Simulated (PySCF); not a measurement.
Gas-phase reaction: C6H6 + 3 C4H6 (butadiene) → 6 C3H4 (propyne)

Method: PySCF energies plus ideal-gas RRHO corrections (1 bar). 'Table' is the NASA 1993 thermochemical table (part measured, part estimated). † marks an energy on the PBE0/def2-TZVP geometry and frequencies. MP2 freezes the core. All species are closed-shell singlets. MP2 isn't extrapolated to the basis-set limit.

Levels: a) PBE0/def2-SVP†; b) r2SCAN/def2-TZVP†; c) MP2/def2-SVP†; d) BLYP/def2-TZVP†; e) LDA/def2-TZVP†.

Problem. Order the levels by the distance of their ΔH°(298 K) from the table for this reaction, closest first.

Solution. c (+8 kJ), d (-34 kJ), b (+76 kJ), a (+133 kJ), e (+174 kJ)

The table gives 694 kJ. The order holds for this reaction alone, and for the 1993 entries, some of which have been revised since.
